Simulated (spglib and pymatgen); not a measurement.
Film: BaLaB12, P4/mmm (No. 123), a = b = 4.2077 Å, c = 8.4289 Å, α = β = γ = 90.00°.

Substrate: SrTiO3, Pm-3m (No. 221), a = b = c = 3.9127 Å, α = β = γ = 90.00°; face (110).

Question: Find a small coincidence cell for low-index faces of BaLaB12 on SrTiO3 (110), and its misfit.

Answer: This is not unique; one that fits is lattice matching after Zur and McGill, cells up to 250 Å², about 3 % in length and 1 % in angle, strain as put on the film; geometry alone, chemistry at the interface ignored.

```csv
film face,film meshes,substrate meshes,area (Å²),side 1 (Å),side 2 (Å),angle (°),strain 1 (%),strain 2 (%)
(001),none,–,–,–,–,–,–,–
(100),none,–,–,–,–,–,–,–
(110),4,9,194.9,11.74,16.60,90.0,-1.4,-1.5
(101),6,11,238.2,12.98,18.35,90.0,+2.8,-2.6
```

SrTiO3: The structure is the DFT-relaxed one (GGA, GGA+U or r2SCAN) of Materials Project entry mp-5229.

Structure: Materials Project mp-1227841, relaxed with DFT. (spglib and pymatgen; tolerance 0.01 Å.)
